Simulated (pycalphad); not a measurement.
CALPHAD calculation (pycalphad, COST 507 light-alloy database (1999)), 1 atm. These are 1990s assessments: newer ones move some temperatures and phases. Phase fractions are per mole of atoms.

Q: Give the equilibrium state of Al-88.53Zn (wt.%) at 510 K.

A: hcp (Zn), fraction 0.747, with 99.57 Zn wt.%; fcc, fraction 0.253, with 18.8 Zn wt.%.

Q: Give the equilibrium state of Al-88.53Zn (wt.%) at 710 K.

A: liquid, fraction 0.996, with 88.6 Zn wt.%; fcc, fraction 0.004, with 66.2 Zn wt.%.
